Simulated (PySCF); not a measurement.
Gas-phase reaction: 2 WO2F2 + 2 N2O ⇌ W2O6 + 4 F + 2 N2

Method: PySCF energies (xtb for GFN2) plus ideal-gas RRHO corrections (1 bar). † marks an energy on the PBE0/def2-TZVP geometry and frequencies; other levels use their own. MP2 and CCSD(T) freeze the core. Open shells (unrestricted): F (multiplicity 2, electronic degeneracy 6); the rest are closed-shell singlets. GFN2 has no spin-polarisation term. Spin-orbit splitting is ignored; it lowers the true energy and changes the entropy of F. W: scalar-relativistic def2 core potential, no spin-orbit coupling. WO2F2, W2O6: computed as isolated molecules; such fragments, hydroxides, amides, oligomers or adducts are transient or little studied in the gas. MP2 isn't extrapolated to the basis-set limit; its ΔH°(298 K) is 1014.1 kJ in def2-SVP and 1044.4 kJ in def2-TZVPP. CCSD(T) isn't extrapolated to the basis-set limit. The harmonic model lacks anharmonicity and excited electronic states, which grow with temperature; levels with a mode under 35 cm⁻¹ are left out. Soft modes under 120 cm⁻¹ make the harmonic entropy rough for W2O6. Warning, large T1 diagnostic: W2O6, WO2F2 (CCSD(T)/def2-SVP†). Warning, point group unlike the PBE0 one: WO2F2 (GFN2-xTB).

ΔH° and ΔS° at 298 K: CCSD(T)/def2-SVP† 895 kJ, 342 J/K; GFN2-xTB 1757 kJ, 341 J/K; MP2/def2-TZVPP† 1044 kJ, 342 J/K; PBE/def2-SVP 1325 kJ, 343 J/K.

With the heat capacities included, give log10 K (1 bar) at 500, 600, 1600, 1800, 2500 K from CCSD(T)/def2-SVP†, GFN2-xTB, MP2/def2-TZVPP†, PBE/def2-SVP.


```json
[
 {"T (K)": "500", "CCSD(T)/def2-SVP†": "-75.5", "GFN2-xTB": "-165.5", "MP2/def2-TZVPP†": "-91.0", "PBE/def2-SVP": "-120.3"},
 {"T (K)": "600", "CCSD(T)/def2-SVP†": "-59.8", "GFN2-xTB": "-134.8", "MP2/def2-TZVPP†": "-72.7", "PBE/def2-SVP": "-97.1"},
 {"T (K)": "1600", "CCSD(T)/def2-SVP†": "-10.4", "GFN2-xTB": "-38.6", "MP2/def2-TZVPP†": "-15.3", "PBE/def2-SVP": "-24.4"},
 {"T (K)": "1800", "CCSD(T)/def2-SVP†": "-7.1", "GFN2-xTB": "-32.2", "MP2/def2-TZVPP†": "-11.5", "PBE/def2-SVP": "-19.6"},
 {"T (K)": "2500", "CCSD(T)/def2-SVP†": "0.3", "GFN2-xTB": "-17.8", "MP2/def2-TZVPP†": "-2.9", "PBE/def2-SVP": "-8.7"}
]
```
